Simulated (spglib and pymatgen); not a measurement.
# HoCoC: a form to analyse

An unreduced description of a crystal follows.

```yaml
crystal:
  lattice:
    - [3.61672, -3.61672, 6.80649]
    - [0.00000, 3.61672, 0.00000]
    - [-3.61672, 0.00000, 6.80649]
  atoms:
    - { symbol: C, position: [0.73458, 0.31246, 0.25083] }
    - { symbol: C, position: [0.23458, 0.81246, 0.75083] }
    - { symbol: C, position: [0.23458, 0.31246, 0.25083] }
    - { symbol: C, position: [0.73458, 0.81246, 0.75083] }
    - { symbol: Co, position: [0.48458, 0.56246, 0.00083] }
    - { symbol: Co, position: [0.73458, 0.81246, 0.25083] }
    - { symbol: Co, position: [0.98458, 0.06246, 0.50083] }
    - { symbol: Co, position: [0.23458, 0.31246, 0.75083] }
    - { symbol: Ho, position: [0.60958, 0.18746, 0.62583] }
    - { symbol: Ho, position: [0.85958, 0.43746, 0.87583] }
    - { symbol: Ho, position: [0.10958, 0.68746, 0.12583] }
    - { symbol: Ho, position: [0.35958, 0.93746, 0.37583] }
```

Problem. Determine the space group and list the independent atoms.

Solution. Tetragonal, point group 4/mmm, Pearson symbol tP6; the primitive cell holds 6 atoms. Sites, in one of the equivalent choices of origin:

Space group P4₂/mmc (No. 131); a = b = 3.6167 Å, c = 6.8065 Å, α = β = γ = 90.00°

| atom | site | symmetry | x | y | z |
|---|---|---|---|---|---|
| Ho | 2e | -4m2 | 0.0000 | 0.0000 | 0.2500 |
| Co | 2b | mmm. | 0.5000 | 0.5000 | 0.5000 |
| C | 2c | mmm. | 0.0000 | 0.5000 | 0.0000 |

Structure: Materials Project mp-20906, relaxed with DFT. Analysis: spglib and pymatgen, 0.01 Å.
